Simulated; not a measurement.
# Structural relaxation of random alloy of the zinc-blende GaP-InP line, x = 0.875 (64 atoms)

Wanted: the relaxed structure of random alloy of the zinc-blende GaP-InP line, x = 0.875 (64 atoms) and its electronic structure.

Calculated with an electronic-structure code; Kohn-Sham DFT, PBE, PAW (set soft_2), plane waves.

Report form: the programs' logs are mostly left out.

### 1. Starting point

The cell holds 64 atoms: 28 In, 32 P and 4 Ga. Cell: a = 11.807 Å, b = 11.807 Å, c = 11.807 Å, α = 90.0°, β = 90.0°, γ = 90.0°. It derives from GaP (zinc-blende GaP-InP) and InP, repeated 2×2×2. Zinc-blende GaP-InP: 64 atoms, 28 of 32 Ga sites given to In at random, cell and internal coordinates interpolated linearly between the end members (Vegard's rule); not relaxed, displaced by a Gaussian of 0.02 Å. Lattice constants are starting values near those of PBE.

What the set-up can't give: The host structure and its lattice constant were typed by rule, without a check against the phase diagram. Only the Γ point is sampled in the main run, in a cell whose shortest periodic width is 12 Å.

### 2. Single point at the start

The forces at the start show how far the geometry lies from a minimum of this functional.

input.yaml reads:

```yaml
crystal:
  lattice:
    - [11.8075, 0.0, 0.0]
    - [0.0, 11.8075, 0.0]
    - [0.0, 0.0, 11.8075]
  atoms:
    - { symbol: In, position: [0.00275, 0.99896, 0.99911] }
    - { symbol: P, position: [0.12318, 0.12647, 0.1211] }
    - { symbol: Ga, position: [0.00296, 0.24871, 0.25054] }
    - { symbol: P, position: [0.12458, 0.37748, 0.37151] }
    - { symbol: Ga, position: [0.24945, 0.99935, 0.25192] }
    - { symbol: P, position: [0.37314, 0.12471, 0.37351] }
    - { symbol: In, position: [0.25007, 0.25099, 0.99814] }
    - { symbol: P, position: [0.37694, 0.37653, 0.12585] }
[... 52 atom lines left out ...]
    - { symbol: In, position: [0.74784, 0.50053, 0.75085] }
    - { symbol: P, position: [0.87719, 0.62481, 0.87395] }
    - { symbol: In, position: [0.75095, 0.75041, 0.50048] }
    - { symbol: P, position: [0.87488, 0.87697, 0.62563] }
kpoints:
  mp_grid: { grid: [1, 1, 1] }
hamiltonian:
  xc: pbe
scf:
  occupations: { method: fermi_dirac, width: 0.025 }
output:
  forces: true
```

Command:

```console
$ dft run input.yaml --threads 4 --pin off --max-ram 8192MiB --backend cpu --events-out ev --progress --plain --runs-dir out
```

Elapsed: 12 s, on 4 threads of Arm Neoverse V2, shared host; peak memory 1.9 GiB; 46 s of CPU time.

Numbers from this run:

```yaml
free_energy: -196064.4185 eV
free_energy_per_atom: -3063.5065 eV/atom
scf_cycles: 8
r_m_s_force_component: 0.3555 eV/Å
longest_force: 1.716 eV/Å
fermi_energy: 6.746 eV
```

The r.m.s. force component of 0.36 eV/Å sets the starting point.

Length of the force by element:

```tsv
element	coordination	atoms	mean length of the force (eV/Å)	spread	least	most
Ga	all	4	0.201	0.0899	0.0818	0.333
In	all	28	0.296	0.161	0.0568	0.753
P	all	32	0.669	0.454	0.0943	1.72
```

### 3. Cell and atoms relaxed

The cell is relaxed with the atoms, since the starting lattice needn't suit this functional.

input.yaml: that of step 2 with these lines changed.

```diff
@@ -15 +15,5 @@
   forces: true
+relax:
+  f_tol: 0.04
+  max_steps: 150
+  cell: {}
```

The job ended after 58 s (4 threads; peak memory 1.9 GiB).

Step by step:

```tsv
step	energy less that of the first step (eV)	largest force component (eV/Å)	pressure (GPa)	volume (Å³)
1	0.0000	1.5419	0.49	1646.17
2	-1.5106	0.1921	-0.35	1656.91
3	-1.5874	0.0502	0.00	1646.85
4	-1.5902	0.0070	0.00	1646.72
5*	-1.5902	0.0070	0.00	1646.72
```

Relaxation steps marked * repeat the geometry before them on a plane-wave basis chosen anew for their cell, so energy and pressure can jump there.

```tsv
cell as run	before	after	change
a (Å)	11.807	11.802	-0.0 %
b (Å)	11.807	11.814	+0.1 %
c (Å)	11.807	11.810	+0.0 %
volume (Å³/atom)	25.72	25.73	+0.0 %
```

The atoms that moved most (Å, as changes of fractional coordinates times the final cell):

```tsv
atom	dx	dy	dz	length
P2	0.043	-0.021	0.225	0.230
P24	0.015	0.213	0.019	0.214
P40	0.123	-0.138	0.077	0.200
P42	-0.127	-0.044	-0.139	0.193
P60	-0.097	0.082	0.110	0.168
P20	0.084	0.086	-0.116	0.167
P52	-0.114	0.091	0.077	0.165
P34	-0.097	-0.070	-0.105	0.159
```

The relaxation changed the energy by -24.8 meV/atom, and atoms moved by 0.092 Å r.m.s., 0.23 Å at most.

### 4. Structure statistics after relaxation

Bonds before and after, by the cutoffs listed below:

```tsv
pair	bonds before	bonds after	mean before (Å)	mean after (Å)	spread before (Å)	spread after (Å)
P-In	112	112	2.556	2.577	0.026	0.011
P-Ga	16	16	2.564	2.425	0.030	0.013
```

Density 4.52 g/cm³, 25.73 Å³ an atom.

Pair distribution functions g(r), in bins of 0.2 Å:

```tsv
r (Å)	total	P-P	P-In	P-Ga	In-In	In-Ga	Ga-Ga
2.40	0.87	0.00	0.00	13.95	0.00	0.00	0.00
2.60	5.39	0.00	12.36	0.00	0.00	0.00	0.00
2.80	0.00	0.00	0.00	0.00	0.00	0.00	0.00
3.00	0.00	0.00	0.00	0.00	0.00	0.00	0.00
3.20	0.00	0.00	0.00	0.00	0.00	0.00	0.00
3.40	0.00	0.00	0.00	0.00	0.00	0.00	0.00
3.60	0.00	0.00	0.00	0.00	0.00	0.00	0.00
3.80	0.00	0.00	0.00	0.00	0.00	0.00	0.00
4.00	0.80	1.96	0.00	0.00	0.60	3.52	0.00
4.20	6.10	11.52	0.00	0.00	13.40	10.85	14.45
4.40	0.15	0.61	0.00	0.00	0.00	0.00	0.00
4.60	0.09	0.00	0.20	0.00	0.00	0.00	0.00
4.80	2.48	0.00	4.84	5.88	0.00	0.00	0.00
5.00	2.56	0.00	5.21	4.40	0.00	0.00	0.00
5.20	0.00	0.00	0.00	0.00	0.00	0.00	0.00
5.40	0.00	0.00	0.00	0.00	0.00	0.00	0.00
5.60	0.00	0.00	0.00	0.00	0.00	0.00	0.00
5.80	0.73	1.77	0.00	0.00	1.18	1.03	2.42
6.00	1.03	1.76	0.00	0.00	2.36	2.31	2.29
6.20	0.34	0.00	0.66	0.79	0.00	0.00	0.00
6.40	2.15	0.00	4.18	5.21	0.00	0.00	0.00
6.60	0.48	0.00	1.09	0.00	0.00	0.00	0.00
6.80	0.00	0.00	0.00	0.00	0.00	0.00	0.00
7.00	0.25	0.88	0.00	0.00	0.17	0.00	0.00
7.20	3.83	6.69	0.00	0.00	8.42	9.51	6.32
7.40	0.63	1.84	0.01	0.00	0.75	0.33	0.00
7.60	2.02	0.00	4.04	4.04	0.00	0.00	0.00
7.80	0.75	0.00	1.49	1.54	0.00	0.00	0.00
```

Bonds by pair of elements; cutoffs follow the first minimum of g(r), held within bounds set by covalent radii, and pairs that aren't listed don't count as bonded:

```tsv
pair A-B	cutoff (Å)	bonds	mean length (Å)	spread (Å)	shortest (Å)	B about A	A about B
P-In	2.98	112	2.58	0.011	2.56	3.5	4
P-Ga	2.83	16	2.42	0.013	2.41	0.5	4
```

How many atoms have how many bonded neighbours:

```tsv
element	mean	4
Ga	4	4
In	4	28
P	4	32
```

Bond angles (no mean is given where the spread exceeds 20°):

```tsv
angle	count	mean (°)	spread (°)
P-In-P	168	110	1.7
In-P-In	147	109	1.7
Ga-P-In	42	111	1.6
P-Ga-P	24	110	1.5
Ga-P-Ga	3	115	0.3
```

Rings of the network by King's shortest-path rule, up to 12 atoms, one path for each pair of neighbours; H, halogens, alkali and alkaline-earth atoms are left out, and the last column divides by all other atoms, bonded or not:

```tsv
ring size (atoms)	rings	per network atom
6	127	1.98
```

By these cutoffs all Ga atoms have 4, all In atoms have 4 and all P atoms have 4 bonded neighbours. The P-In-P angle averages 110° with a spread of 1.7°. All rings counted have 6 atoms.

### 5. Single point at the relaxed geometry

The electronic structure is read at the final geometry, in a run of its own.

input.yaml reads:

```yaml
crystal:
  lattice:
    - [11.80245, 0.00013, 0.00012]
    - [0.00013, 11.81422, -0.00016]
    - [0.00012, -0.00016, 11.80976]
  atoms:
    - { symbol: In, position: [0.00258, 0.00243, 0.00478] }
    - { symbol: P, position: [0.12681, 0.12472, 0.14017] }
    - { symbol: Ga, position: [0.00274, 0.24726, 0.25074] }
    - { symbol: P, position: [0.1192, 0.36678, 0.36866] }
    [... 54 atom lines left out ...]
    - { symbol: In, position: [0.49991, 0.75517, 0.75046] }
    - { symbol: P, position: [0.61631, 0.88311, 0.88379] }
    - { symbol: In, position: [0.74998, 0.50021, 0.75042] }
    - { symbol: P, position: [0.8746, 0.62539, 0.87696] }
    - { symbol: In, position: [0.74804, 0.75313, 0.50024] }
    - { symbol: P, position: [0.87562, 0.87785, 0.62388] }
kpoints:
  mp_grid: { grid: [1, 1, 1] }
hamiltonian:
  xc: pbe
scf:
  occupations: { method: fermi_dirac, width: 0.025 }
output:
  forces: true
  stress: true
  populations: true
  dos:
    method: { smearing: { sigma: 0.08 } }
    de: 0.05
    projected: { site_lists: { Ga: [Ga], In: [In], P: [P] } }
  eigenvalues: true
  write_density: true
  write_potential: true
  volumetric_format: npy
```

It took 22 s on 4 threads; peak memory 1.9 GiB; 85 s of CPU time.

Read from the output:

- free energy: -196066.0087 eV
- free energy per atom: -3063.5314 eV/atom
- SCF cycles: 8
- pressure: -0.0006244 GPa
- r.m.s. force component: 0.00212 eV/Å
- longest force: 0.00784 eV/Å
- Fermi energy: 6.739 eV
- gap (highest filled to lowest empty level): 0.4958 eV
- spilling of the projection: 0.002324

Löwdin charges by element (they lack the spilled electrons, 0.021 e an atom on average):

```tsv
element	coordination	atoms	mean charge (e)	spread	least	most
Ga	all	4	0.0902	0.001	0.0895	0.0919
In	all	28	0.323	0.0032	0.318	0.329
P	all	32	-0.252	0.0403	-0.284	-0.160
```

Charge against the make-up of the first shell:

```tsv
Ga neighbours of P	atoms	mean charge (e)
0	19	-0.282
1	10	-0.22
2	3	-0.162
```

States in the cell by windows of 1 eV, zero at the Fermi level; the larger projections on atomic orbitals stand beside the total:

```tsv
from (eV)	to (eV)	total	P p	In p	In s	P s	In d	Ga d
-16	-15	0.0	0.0	0.0	0.0	0.0	0.0	0.0
-15	-14	320.0	1.6	0.4	0.1	2.2	275.9	39.7
-14	-12	0.0	0.0	0.0	0.0	0.0	0.0	0.0
-12	-11	2.0	0.0	0.0	0.7	1.1	0.0	0.0
-11	-10	31.3	0.9	5.9	4.3	16.8	0.9	0.1
-10	-9	30.7	0.3	6.7	1.8	19.4	1.3	0.1
-9	-7	0.0	0.0	0.0	0.0	0.0	0.0	0.0
-7	-6	6.6	2.9	0.3	1.3	0.1	0.0	0.0
-6	-5	28.2	12.9	1.7	11.2	1.0	0.1	0.0
-5	-4	15.2	6.8	1.2	5.1	1.6	0.1	0.0
-4	-3	36.3	20.6	6.6	3.7	2.4	0.3	0.0
-3	-2	35.7	22.5	10.9	0.8	0.2	0.2	0.0
-2	-1	63.6	48.8	12.2	0.0	0.0	0.6	0.0
-1	0	6.4	5.7	0.5	0.0	0.0	0.1	0.0
0	1	2.7	0.1	0.2	1.2	1.0	0.0	0.0
1	2	19.0	3.1	4.9	4.1	3.4	0.0	0.0
2	3	48.2	11.5	13.7	10.5	5.7	0.1	0.0
3	4	18.3	6.3	6.0	3.3	0.0	0.0	0.0
```

The levels nearest the highest filled one (over half full), pooled over k-points and spins:

```tsv
level less the highest filled one (eV)	occupation
-0.855	2
-0.849	2
-0.841	2
-0.009	2
-0.0041	2
0	2
0.496	0
1.28	0
1.34	0
1.35	0
1.41	0
1.78	0
```

Valence density in the ac plane at fractional y = 0.000, with atoms of In and Ga within 0.2 Å of it. It is the smooth field of the valence electrons, not physical close to the nuclei.

Ten steps, logarithmic in the rise over the least value, from '0' (0 e/Å³) to '9' (34 e/Å³), each cell a mean:
```
653100000000002586310000000000135
321000000000001121110000000000012
000000000000000000000000000000000
000000011110000000000001111000000
000001245421000000000013443100000
000001367641000000000135775200000
000001356641000000000025664100000
000000123311000000000012332100000
000000000000000000000000000000000
110000000000000010000000000000001
432100000000001243110000000000124
763100000000012698410000000000146
753100000000012587310000000000146
331100000000001222110000000000123
000000000000000000000000000000000
000000011100000000000001111000000
000000134311000000000013443100000
000001279831000000000025775200000
000001258621000000000025664200000
000000112211000000000012332100000
000000000000000000000000000000000
111000000000001111000000000000011
542100000000011354210000000000124
763100000000012698410000000000146
```
Columns run along a (11.8 Å), rows up along c (11.8 Å). Atoms in or near the plane, at fractional coordinates: In at (0.00, 0.00), Ga at (0.25, 0.25), In at (0.00, 0.50), In at (0.25, 0.75), Ga at (0.50, 0.00), In at (0.75, 0.25), Ga at (0.50, 0.50), In at (0.74, 0.75).

Electrostatic potential energy in the ac plane at fractional y = 0.000, with atoms of In and Ga within 0.2 Å of it. With pseudopotentials it is smooth inside the atoms' cores, unlike the true potential.

Ten even steps from '0' (-35 eV) to '9' (11 eV), each cell a mean:
```
004899999999986444579999999999730
457999999999998666799999999999875
999999999999999999999999999999999
999999887789999999999998778999999
999998621148999999999863114799999
999997300016899999999840001589999
999998400027999999999841001689999
999999753468999999999975346899999
999999998899999999999999889999999
889999999999999888999999999999988
136899999999997544689999999999852
003799999999985444479999999999620
003799999999986444479999999999620
347899999999998655789999999999863
889999999999999999999999999999998
999999988899999999999998778999999
999998754468999999999973113799999
999998544447999999999840000589999
999998544458999999999851001689999
999999865679999999999985446899999
999999999999999999999999889999999
778999999999999888899999999999987
025899999999987544689999999999741
003799999999985444479999999998610
```
Columns run along a (11.8 Å; values clipped at the 3rd and 97th percentile), rows up along c (11.8 Å). Atoms in or near the plane, at fractional coordinates: In at (0.00, 0.00), Ga at (0.25, 0.25), In at (0.00, 0.50), In at (0.25, 0.75), Ga at (0.50, 0.00), In at (0.75, 0.25), Ga at (0.50, 0.50), In at (0.74, 0.75).

Mean Löwdin charges: Ga +0.09, In +0.32, P -0.25 e. Charges this small depend on the projection, at times even in sign. The charge on P changes by +0.061 e for each Ga neighbour that takes the place of another kind, on average.

A closer look about Ga3, one of the 4 Ga atoms: 8 atoms, nearest first, numbered in the order of the input, with positions taken from that point.

```tsv
atom	x	y	z	distance (Å)	bonds	Löwdin charge (e)
Ga3	0.00	0.00	0.00	0.00	4	0.09
P38	-1.44	-1.37	1.37	2.41	4	-0.22
P4	1.37	1.41	1.39	2.41	4	-0.22
P40	-1.42	1.39	-1.40	2.43	4	-0.22
P2	1.46	-1.45	-1.31	2.44	4	-0.16
In9	0.00	-2.89	2.89	4.09	4	0.33
In1	0.00	-2.89	-2.90	4.10	4	0.33
In15	2.92	-0.02	2.90	4.11	4	0.32
```

The column of bonds counts only the pairs P-In within 2.98 Å, P-Ga within 2.83 Å; other neighbours, such as metal atoms beside each other in a compound, aren't counted, and periodic images can show an atom twice.

### 6. K-mesh 2×2×2

Large cells are often run on few k-points; this run checks whether the reference had enough.

input.yaml: that of step 5 with these lines changed.

```diff
@@ -8,3 +8,3 @@
 kpoints:
-  mp_grid: { grid: [1, 1, 1] }
+  mp_grid: { grid: [2, 2, 2] }
 hamiltonian:
@@ -22,4 +22 @@
   eigenvalues: true
-  write_density: true
-  write_potential: true
-  volumetric_format: npy
```

It took 4.3 min on 4 threads; peak memory 5.8 GiB; 15 min of CPU time.

The program notes that it cut back its work space to fit the memory limit.

Geometry and reference: those of the single point at the relaxed geometry.

Forces differ from those of the single point at the relaxed geometry by 4.5 meV/Å r.m.s.; the energy by -60 meV/atom, the pressure by -0.093 GPa and the gap by +0.016 eV. It took 4.3 min and 8 cycles; the reference's time can't be set against it, since the two runs asked for unlike analyses.

### 7. Functional HSE06

HSE06 mixes in a quarter of exact exchange at short range, which counters self-interaction, at a higher cost.

This step: Kohn-Sham DFT, HSE06, PAW (set soft_2), plane waves.

input.yaml: that of step 6 with these lines changed.

```diff
@@ -8,5 +8,5 @@
 kpoints:
-  mp_grid: { grid: [2, 2, 2] }
+  mp_grid: { grid: [1, 1, 1] }
 hamiltonian:
-  xc: pbe
+  xc: hse06
 scf:
```

Wall time 7 min (4 threads); peak memory 4.6 GiB; 27 min of CPU time.

The program notes that the exchange threshold is loose for the stress and the SCF threshold is loose for the stress.

Geometry and reference: those of the single point at the relaxed geometry.

Forces differ from those of the single point at the relaxed geometry by 15 meV/Å r.m.s.; the pressure by -1.9 GPa and the gap by +0.82 eV. It took 7 min and 24 cycles; the reference's time can't be set against it, since the two runs asked for unlike analyses.

The run gave:

* free energy: -196196.6589 eV
* free energy per atom: -3065.5728 eV/atom
* SCF cycles: 24
* pressure: -1.86 GPa
* r.m.s. force component: 0.01647 eV/Å
* longest force: 0.06784 eV/Å
* Fermi energy: 6.711 eV
* gap (highest filled to lowest empty level): 1.32 eV
* spilling of the projection: 0.002418

Löwdin charges by element (they lack the spilled electrons, 0.022 e an atom on average):

```tsv
element	coordination	atoms	mean charge (e)	spread	least	most
Ga	all	4	0.137	0.001	0.136	0.139
In	all	28	0.365	0.0034	0.361	0.371
P	all	32	-0.293	0.04	-0.325	-0.203
```

Charge against the make-up of the first shell:

```tsv
Ga neighbours of P	atoms	mean charge (e)
0	19	-0.324
1	10	-0.262
2	3	-0.204
```

Density of states as counts of states in windows of 1 eV (from the Fermi level), total and the larger projections:

```tsv
from (eV)	to (eV)	total	P p	In p	In s	P s
-14	-13	2.0	0.0	0.0	0.7	1.1
-13	-12	12.0	0.4	2.3	2.0	6.2
-12	-11	32.0	0.8	6.2	3.9	18.4
-11	-10	18.0	0.0	4.4	0.0	12.0
-10	-8	0.0	0.0	0.0	0.0	0.0
-8	-7	3.5	1.6	0.1	0.6	0.1
-7	-6	22.5	10.9	1.3	8.8	0.2
-6	-5	23.9	11.3	1.9	7.3	2.3
-5	-4	12.0	6.0	0.2	3.1	2.0
-4	-3	58.3	36.8	16.6	1.2	0.3
-3	-2	24.3	17.9	5.1	0.0	0.0
-2	-1	41.5	32.5	7.7	0.0	0.0
-1	0	6.0	5.4	0.4	0.0	0.0
0	1	2.0	0.0	0.0	1.0	0.8
1	2	14.0	0.7	5.0	2.6	3.6
2	3	23.2	5.0	7.0	5.5	1.5
3	4	30.8	7.5	7.3	6.8	4.4
4	5	41.2	12.2	15.8	4.5	0.1
```

Between -18 and -14 eV lie 320 more states.

The levels nearest the highest filled one (over half full), pooled over k-points and spins:

```tsv
level less the highest filled one (eV)	occupation
-0.929	2
-0.924	2
-0.913	2
-0.0089	2
-0.0043	2
0	2
1.32	0
2.06	0
2.13	0
2.14	0
2.20	0
2.42	0
```

### 8. Functional r2SCAN (500 eV)

The meta-GGA r2SCAN uses the kinetic energy density as well as the density and its gradient. Besides, the cutoff goes from 420 to 500 eV.

This step: Kohn-Sham DFT, r2SCAN, PAW (set soft_2), plane waves.

input.yaml: that of step 7 with these lines changed.

```diff
@@ -10,3 +10,3 @@
 hamiltonian:
-  xc: hse06
+  xc: r2scan
 scf:
```

Elapsed: 56 s, on 4 threads; peak memory 4.4 GiB; 3.6 min of CPU time.

Geometry and reference: those of the single point at the relaxed geometry.

Forces differ from those of the single point at the relaxed geometry by 7.1 meV/Å r.m.s.; the pressure by -1.7 GPa and the gap by +0.44 eV. It took 56 s and 9 cycles; the reference's time can't be set against it, since the two runs asked for unlike analyses.

### 9. Functional PBEsol

PBEsol restores the gradient expansion of exchange for slowly varying densities and usually gives shorter bonds in solids than PBE.

This step: Kohn-Sham DFT, PBEsol, PAW (set soft_2), plane waves.

input.yaml: that of step 8 with these lines changed.

```diff
@@ -10,3 +10,3 @@
 hamiltonian:
-  xc: r2scan
+  xc: pbesol
 scf:
```

Wall time 22 s (4 threads); peak memory 2 GiB.

Geometry and reference: those of the single point at the relaxed geometry.

Forces differ from those of the single point at the relaxed geometry by 4.6 meV/Å r.m.s.; the pressure by -2.5 GPa and the gap by -0.094 eV.

### 10. The ladder side by side

Differences are against the single point at the relaxed geometry (Kohn-Sham DFT, PBE, PAW (set soft_2), plane waves), whose r.m.s. force component is 0.00212 eV/Å. Energies are set beside the reference only for runs with its functional, potentials and electron count. Times are for 4 threads of Arm Neoverse V2, shared host. The reference's time includes grids, which some other runs skip.

```tsv
run	Δ force, r.m.s. (meV/Å)	Δ energy (meV/atom)	Δ pressure (GPa)	Δ gap (eV)	cycles	time	host memory (GiB)
reference	-	-	-	-	8	22 s	1.9
k-mesh 2×2×2	4.48	-60.2	-0.0927	0.0161	8	4.3 min	5.8
functional HSE06	15.3	-	-1.86	0.824	24	7 min	4.6
functional r2SCAN (500 eV)	7.06	-	-1.75	0.437	9	56 s	4.4
functional PBEsol	4.58	-	-2.54	-0.094	8	22 s	2.0
```

### 11. Outcome

```yaml
energy_change_in_the_relaxation: -24.85 meV/atom
r_m_s_displacement: 0.092 Å
largest_displacement: 0.23 Å
free_energy_per_atom: -3063.5314 eV/atom
density: 4.523 g/cm³
pressure: -0.0006244 GPa
r_m_s_force_component: 0.00212 eV/Å
spacing_of_highest_filled_and_lowest_empty_level: 0.4958 eV
wall_time_of_the_7_dft_runs: 14 min
```

**Reading.** Relaxation lowers the energy by 24.8 meV/atom and moves atoms by 0.092 Å r.m.s.; the r.m.s. force component goes from 0.36 to 0.0021 eV/Å. Displacements are taken in the final cell, so they leave out its strain. By the final cutoffs no bond was broken or made. The cell grew by 0.0 % in volume. First to last step the energy falls by 1.590 eV, across changes of basis; the largest move, 0.23 Å, is that of P2. The P-Ga bonds change most in mean length: from 2.564 Å (spread 0.030) to 2.425 Å (spread 0.013). By these cutoffs all Ga atoms have 4, all In atoms have 4 and all P atoms have 4 bonded neighbours. The highest filled and lowest empty levels differ by 0.496 eV (at Γ alone); a semilocal functional tends to put such gaps too low.

Among the changes of functional, dispersion, potentials or spin set against this reference, functional HSE06 moves the forces most, by 15 meV/Å r.m.s. The gap changes by +0.82 eV with HSE06.

[Logs are printed without paths, hosts, clocks, repeated set-up lines and the standing remarks that a program may print on its own settings, such as how far it seeks lower states.]

[Hosts, paths, dates, database ids (printed as entryN), source tags and the programs' standing remarks are cut or masked in the printed files.]
